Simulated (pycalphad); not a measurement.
Freezing of Mg-Al-Cu alloys with rising Cu

Source of the numbers: pycalphad with the COST 507 light-alloy database (1999); pressure 1 atm. The database dates from 1999; later assessments differ in places, in temperatures and in the compounds included. Amounts are mole fractions of atoms.

Scheil-Gulliver runs (no diffusion in the solid, steps of 2 K) beside full equilibrium.

```
alloy                    liquidus (K)  Scheil, half solid (K)  Scheil, 80 % solid (K)  Scheil, invariant end (K)  liquid left at that end  equilibrium solidus (K)
-----------------------  ------------  ----------------------  ----------------------  -------------------------  -----------------------  -----------------------
Mg-0.66Al-4.91Cu (at.%)           877                     830    at the invariant end                        754                     0.26                      754
Mg-0.66Al-6.55Cu (at.%)           863                     795    at the invariant end                        754                     0.37                      754
Mg-0.66Al-9.83Cu (at.%)           831    at the invariant end    at the invariant end                        754                     0.57                      754
Mg-0.66Al-26.2Cu (at.%)           822                     774    at the invariant end                        754                     0.44                      754
```
